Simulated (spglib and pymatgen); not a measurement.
Gd(CoB)4 in P4₂/nmc

Space group P4₂/nmc, origin choice 1 (No. 137); a = b = 5.016 Å, c = 6.999 Å, α = β = γ = 90.00°

```tsv
atom	site	symmetry	x	y	z
Gd	2a	-4m2	0.0000	0.0000	0.0000
Co	8g	.m.	0.0000	0.2457	0.3629
B	8g	.m.	0.3255	0.0000	0.3419
```

In the conventional cell, repeated periodically, the Co atom at (0.0000, 0.2457, 0.3629) of the first cell is replaced by Sc; no atom relaxes.

Q: What space group results, and how do the sites split?

A: Monoclinic, point group m (order 2, from 16), Pearson symbol mP18. Geometry alone; nothing is said of energy. Sites in one of the equivalent settings:

Space group Pm (No. 6); a = b = 5.0162 Å, c = 6.9986 Å, α = β = γ = 90.00°

```tsv
atom	site	symmetry	x	y	z
Gd	1a	m	0.0000	0.0000	0.0000
Gd	1b	m	0.5000	0.5000	0.5000
Co	2c	1	0.5000	0.2543	0.8629
Co	1a	m	0.7543	0.0000	0.3629
Sc	1a	m	0.2457	0.0000	0.3629
Co	2c	1	0.0000	0.2457	0.6371
Co	1b	m	0.7457	0.5000	0.1371
Co	1b	m	0.2543	0.5000	0.1371
B	2c	1	0.5000	0.1745	0.1581
B	1a	m	0.3255	0.0000	0.6581
B	1a	m	0.6745	0.0000	0.6581
B	2c	1	0.0000	0.3255	0.3419
B	1b	m	0.1745	0.5000	0.8419
B	1b	m	0.8255	0.5000	0.8419
```

Structure: Materials Project mp-1181496, relaxed with DFT. (spglib and pymatgen; tolerance 0.01 Å.)
